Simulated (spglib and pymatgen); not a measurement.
Space group P-1 (No. 2); a = 5.672 Å, b = 5.686 Å, c = 10.255 Å, α = 93.60°, β = 93.25°, γ = 90.47°

```
atom  site  symmetry       x       y       z
----  ----  --------  ------  ------  ------
La      2i         1  0.5176  0.0283  0.1991
La      2i         1  0.0350  0.5109  0.2035
La      1b        -1  0.0000  0.0000  0.5000
Co      1e        -1  0.5000  0.5000  0.0000
Re      2i         1  0.4447  0.4450  0.6057
Re      1a        -1  0.0000  0.0000  0.0000
O       2i         1  0.3127  0.3027  0.4336
O       2i         1  0.2227  0.2193  0.6765
O       2i         1  0.4556  0.4524  0.1998
O       2i         1  0.0652  0.0777  0.1823
O       2i         1  0.2968  0.7740  0.3640
O       2i         1  0.7806  0.3040  0.3649
O       2i         1  0.2975  0.8100  0.0019
O       2i         1  0.1856  0.2863  0.9653
```

Do the factor-group analysis of the Γ-point phonons.

Point group -1, 25 atoms in the primitive cell, 75 modes. Γ = 33Ag + 42Au. Acoustic: 3Au. IR active: 39Au. Raman active: 33Ag. Silent: none. (Labels as in phonopy's character tables, standard setting.)

Coordinates from mp-698050 of the Materials Project (computed, not measured). Analysis: spglib and pymatgen, 0.01 Å.
